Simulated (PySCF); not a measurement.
Gas-phase reaction: 2 AlCl2F = 2 AlCl2 + F2

Computed with PySCF (xtb for GFN2) and rigid-rotor harmonic-oscillator thermochemistry at 1 bar. 'Table' is the NASA 1993 thermochemical table (part measured, part estimated). After a fit of one offset per element over all species, the range-separated, M06-2X, PBE0/def2-QZVP and CCSD(T)/def2-TZVPP enthalpies, where run, lie to one side of the table for AlCl2 (+44 kJ/mol): a fault of the table's entry, another state or a shared error of the levels is possible; this was not checked at source. † marks an energy on the PBE0/def2-TZVP geometry and frequencies; other levels use their own. MP2 and CCSD(T) freeze the core. 6-31G* has spherical d functions here. Open shells (unrestricted): AlCl2 (multiplicity 2); the rest are closed-shell singlets. GFN2 has no spin-polarisation term. For this reaction the table lies outside the span of B3LYP, CCSD(T), M06-2X, MP2, PBE0, r2SCAN, ωB97M-V, ωB97X-V in their largest bases here; which side is off was not settled. MP2 isn't extrapolated to the basis-set limit; its ΔH°(298 K) is 1147.8 kJ in def2-SVP and 1166.5 kJ in def2-TZVPP. CCSD(T) isn't extrapolated to the basis-set limit; its ΔH°(298 K) is 1108.9 kJ in def2-SVP and 1129.8 kJ in def2-TZVPP. The harmonic model lacks anharmonicity and excited electronic states, which grow with temperature; levels with a mode under 35 cm⁻¹ are left out. The table's entry may be an old estimate for AlCl2F, AlCl2 (not checked at source).

log10 K (1 bar standard state):

| T (K) | table | CCSD(T)/def2-SVP† | GFN2-xTB | HF/6-31G* | MP2/def2-SVP† | PBE0/def2-QZVP† |
|---|---|---|---|---|---|---|
| 600 | -80.6 | -88.2 | -85.1 | -86.2 | -91.6 | -87.0 |
| 800 | -58.5 | -64.2 | -61.9 | -62.6 | -66.7 | -63.2 |
| 1200 | -36.4 | -40.2 | -38.6 | -39.1 | -41.9 | -39.5 |
| 1800 | -21.7 | -24.3 | -23.2 | -23.5 | -25.4 | -23.8 |
| 2500 | -13.6 | -15.4 | -14.7 | -14.9 | -16.2 | -15.1 |
Ten kJ in ΔG° is worth 0.87 decades in K at 600 K and 0.21 at 2500 K.
